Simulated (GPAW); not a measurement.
# Polarising Al2Se2 monolayer with a field along the normal

The dipole of the cell at several fields, atoms fixed. What does the strongest field give, and what length does the slope stand for?

**Method.** GPAW 26.7.0, plane waves (400 eV), PAW setups, PBE, 9×9 mesh, a dipole layer in the vacuum; geometry relaxed without an applied field with GPAW. The cell's area is 12.35 Å², and e/ε0 = 180.95 V Å.

What came out, but for one run:

```
field (V/Å)  dipole (e Å)
       −0.2       −0.0921
       −0.1       −0.0460
      −0.05       −0.0230
       0.05        0.0230
        0.1        0.0460
        0.2        0.0921
        0.3             ?
```

Q: What is the dipole at 0.3 V/Å?

Worked answer. A line through the 6 points has the slope α = 0.460 e Å per V/Å and the intercept p₀ = 0.0000 e Å (r.m.s. residual 2.8e−05). At 0.3 V/Å it gives p = 0.0000 + 0.460 × 0.3 = 0.1381 e Å; the run gives 0.1382 e Å, so the response stays linear to 0.0 % of the induced part. Dividing by ε0 and the area: α/(ε0 A) = 0.460 × 180.95 / 12.35 = 6.74 Å, against 4.92 Å between the outer nuclei. For a gapped layer this length is t(1 − 1/ε), so it fixes ε only once a thickness t is chosen.

Caveats: This is the electronic response alone; ions that move would add to it in polar layers. No run was spin-polarised, so magnetic states weren't tested.

Wall times in the study that this comes from, which may hold more runs than are used here (GPAW, PBE, AlSe, 4 atoms, k-mesh 9×9), all on 1 thread of Intel Xeon Platinum 8488C (Sapphire Rapids), shared host:

| run | cutoff | runs | wall time |
| --- | --- | --- | --- |
| relaxation | 600 eV | 1 | 4.4 min |
| whole script | 400 eV | 8 | 16 to 48 s each |

[Logs are printed without paths, hosts, clocks, repeated set-up lines and the standing remarks that a program may print on its own settings, such as how far it seeks lower states.]
